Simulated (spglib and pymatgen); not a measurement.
## TmPO₄: one structure

```yaml
crystal:
  lattice:
    - [-3.39379, 3.39379, 2.97520]
    - [3.39379, -3.39379, 2.97520]
    - [3.39379, 3.39379, -2.97520]
  atoms:
    - { symbol: Tm, position: [0.00000, 0.00000, 0.00000] }
    - { symbol: Tm, position: [0.75000, 0.25000, 0.50000] }
    - { symbol: P, position: [0.25000, 0.75000, 0.50000] }
    - { symbol: P, position: [0.50000, 0.50000, 0.00000] }
    - { symbol: O, position: [0.16182, 0.33835, 0.82347] }
    - { symbol: O, position: [0.08835, 0.76488, 0.67653] }
    - { symbol: O, position: [0.51488, 0.33835, 0.17653] }
    - { symbol: O, position: [0.08835, 0.41182, 0.32347] }
    - { symbol: O, position: [0.58818, 0.91165, 0.67653] }
    - { symbol: O, position: [0.66165, 0.83818, 0.17653] }
    - { symbol: O, position: [0.23512, 0.91165, 0.32347] }
    - { symbol: O, position: [0.66165, 0.48512, 0.82347] }
```

Give the reciprocal lattice vectors (with 2π) and the volume of the Brillouin zone.

rows in 1/Å:
```
0.0000  0.9257  1.0559
0.9257  0.0000  1.0559
0.9257  0.9257  0.0000
```

Zone volume 1.810 Å⁻³.

Reduce the Γ-centred 8×8×8 Monkhorst–Pack mesh by symmetry and time reversal: how many points are left?

59 of 512.

Coordinates from mp-5884 of the Materials Project (computed, not measured). (spglib and pymatgen; tolerance 0.01 Å.)
